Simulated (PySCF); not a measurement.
Gas-phase reaction: 3 (CH₃)₂NH + C₃H₆ (cyclic) → 3 CH₂NH + 6 CH₃

Method: PySCF energies (xtb for GFN2) plus ideal-gas RRHO corrections (1 bar). † marks an energy on the PBE0/def2-TZVP geometry and frequencies; other levels use their own. CCSD(T) freezes the core. Open shells (unrestricted): CH₃ (multiplicity 2); the rest are closed-shell singlets. GFN2 has no spin-polarisation term. B3LYP is the form with VWN-RPA correlation. CH₂NH: computed as isolated molecules; such fragments, hydroxides, amides, oligomers or adducts are transient or little studied in the gas. CCSD(T) isn't extrapolated to the basis-set limit; its ΔH°(298 K) is 1116.2 kJ in def2-SVP and 1105.4 kJ in def2-TZVPP. The harmonic model lacks anharmonicity and excited electronic states, which grow with temperature; levels with a mode under 35 cm⁻¹ are left out. Internal rotation in (CH₃)₂NH is treated as a harmonic vibration of one conformer, which makes the entropy rough.

ΔH° and ΔS° at 298 K: B3LYP/def2-TZVP† 1038 kJ, 798 J/K; BLYP/def2-TZVP† 981 kJ, 798 J/K; CCSD(T)/def2-SVP† 1116 kJ, 798 J/K; CCSD(T)/def2-TZVPP† 1105 kJ, 798 J/K; GFN2-xTB 1788 kJ, 798 J/K.

### Question
With the heat capacities included, give log10 K (1 bar) at 600, 800, 1600, 1800, 2000 K from B3LYP/def2-TZVP†, BLYP/def2-TZVP†, CCSD(T)/def2-SVP†, CCSD(T)/def2-TZVPP†, GFN2-xTB.

### Answer
```
T (K)  B3LYP/def2-TZVP†  BLYP/def2-TZVP†  CCSD(T)/def2-SVP†  CCSD(T)/def2-TZVPP†  GFN2-xTB
-----  ----------------  ---------------  -----------------  -------------------  --------
600               -48.0            -43.0              -54.8                -53.9    -113.2
800               -25.1            -21.4              -30.2                -29.5     -74.0
1600                8.7             10.6                6.1                  6.5     -15.6
1800               12.3             14.0               10.0                 10.4      -9.2
2000               15.2             16.7               13.1                 13.4      -4.2
```
